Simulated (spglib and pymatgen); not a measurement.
# AlCu(PSe$_{3}$)$_{2}$ structure problem

```xyz
10
Lattice="3.1429 1.8146 6.9224 -3.1429 1.8146 6.9224 0.0000 -3.6291 6.9224" Properties=species:S:1:pos:R:3 pbc="T T T"
Al     0.0000     0.0000    17.2940
Cu     0.0000     0.0000     3.4725
P      0.0000     0.0000     9.2768
P      0.0000     0.0000    11.5030
Se    -1.0060     1.9090     8.7198
Se    -1.1503    -1.8257     8.7198
Se     2.1562    -0.0833     8.7198
Se     1.1629    -1.8251    12.0434
Se     0.9991     1.9196    12.0434
Se    -2.1620    -0.0945    12.0434
```

Q: Find the space group, the conventional cell and the occupied Wyckoff positions.

A: Trigonal, point group 3, Pearson symbol hR10; the primitive cell holds 10 atoms. Sites, in one of the equivalent choices of origin:

Space group R3, hexagonal axes (No. 146); a = b = 6.2859 Å, c = 20.7671 Å, α = β = 90.00°, γ = 120.00°

```tsv
atom	site	symmetry	x	y	z
Al	3a	3.	0.0000	0.0000	0.1672
Cu	3a	3.	0.0000	0.0000	0.8328
P	3a	3.	0.0000	0.0000	0.5533
P	3a	3.	0.0000	0.0000	0.4461
Se	9b	1	0.3180	0.0020	0.2468
Se	9b	1	0.3160	0.3140	0.0867
```

Coordinates from mp-1228984 of the Materials Project (computed, not measured). Analysis: spglib and pymatgen, 0.01 Å.
